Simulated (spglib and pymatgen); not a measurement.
# Ba2IrO4 in I4/mmm

Space group I4/mmm (No. 139); a = b = 4.033 Å, c = 13.437 Å, α = β = γ = 90.00°

```tsv
atom	site	symmetry	x	y	z
Ba	4e	4mm	0.0000	0.0000	0.3549
Ir	2a	4/mmm	0.0000	0.0000	0.0000
O	4c	mmm.	0.0000	0.5000	0.0000
O	4e	4mm	0.0000	0.0000	0.1542
```

All O atoms are moved by 0.15 Å along [001], the rest is kept.

Q: What space group results, and how do the sites split?

A: Tetragonal, point group 4mm (order 8, from 16), Pearson symbol tI14. Geometry alone; nothing is said of energy. Sites in one of the equivalent settings:

Space group I4mm (No. 107); a = b = 4.033 Å, c = 13.437 Å, α = β = γ = 90.00°

```csv
atom,site,symmetry,x,y,z
Ba,2a,4mm,0.0000,0.0000,0.3549
Ba,2a,4mm,0.0000,0.0000,0.6451
Ir,2a,4mm,0.0000,0.0000,0.0000
O,4b,2mm.,0.0000,0.5000,0.0112
O,2a,4mm,0.0000,0.0000,0.1654
O,2a,4mm,0.0000,0.0000,0.8570
```

Coordinates from mp-755117 of the Materials Project (computed, not measured). Analysis: spglib and pymatgen, 0.01 Å.
